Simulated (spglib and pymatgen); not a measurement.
```yaml
crystal:
  lattice:
    - [-4.25793, 4.25793, 3.92995]
    - [4.25793, -4.25793, 3.92995]
    - [4.25793, 4.25793, -3.92995]
  atoms:
    - { symbol: Tl, position: [0.25000, 0.25000, 0.00000] }
    - { symbol: Tl, position: [0.75000, 0.75000, 0.00000] }
    - { symbol: Ag, position: [0.75000, 0.25000, 0.50000] }
    - { symbol: Ag, position: [0.25000, 0.75000, 0.50000] }
    - { symbol: I, position: [0.32260, 0.82260, 0.14520] }
    - { symbol: I, position: [0.67740, 0.17740, 0.85480] }
    - { symbol: I, position: [0.82260, 0.67740, 0.50000] }
    - { symbol: I, position: [0.17740, 0.32260, 0.50000] }
```

Problem. Determine the space group and list the independent atoms.

Solution. Tetragonal, point group 4/mmm, Pearson symbol tI16; the primitive cell holds 8 atoms. Sites, in one of the equivalent choices of origin:

Space group I4/mcm (No. 140); a = b = 8.5159 Å, c = 7.8599 Å, α = β = γ = 90.00°

```csv
atom,site,symmetry,x,y,z
Tl,4a,422,0.0000,0.0000,0.2500
Ag,4b,-42m,0.0000,0.5000,0.2500
I,8h,m.2m,0.3226,0.1774,0.0000
```

Coordinates from mp-27801 of the Materials Project (computed, not measured). (spglib and pymatgen; tolerance 0.01 Å.)
